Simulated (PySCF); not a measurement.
Gas-phase reaction: MgCl2 + 2 H = MgH2 + 2 Cl

Computed with PySCF and rigid-rotor harmonic-oscillator thermochemistry at 1 bar. † marks an energy on the PBE0/def2-TZVP geometry and frequencies; other levels use their own. 6-31G* has spherical d functions here. Open shells (unrestricted): H (multiplicity 2), Cl (multiplicity 2); the rest are closed-shell singlets. Spin-orbit splitting is ignored; it lowers the true energy and changes the entropy of Cl. B3LYP is the form with VWN-RPA correlation. MgH2: computed as isolated molecules; such fragments, hydroxides, amides, oligomers or adducts are transient or little studied in the gas.

HF/def2-TZVP† gives ΔH°(298 K) = 315 kJ.

Task: What do PBE0/def2-TZVP, B3LYP/6-31G*, ωB97X-V/def2-TZVP† give?

Result: PBE0/def2-TZVP: 367 kJ; B3LYP/6-31G*: 309 kJ; ωB97X-V/def2-TZVP†: 354 kJ. For scale, ΔH°(298 K) is 315 kJ at this level, 357 kJ at ωB97M-V/def2-TZVP†, and runs from 309 to 402 kJ over the 19 levels computed.
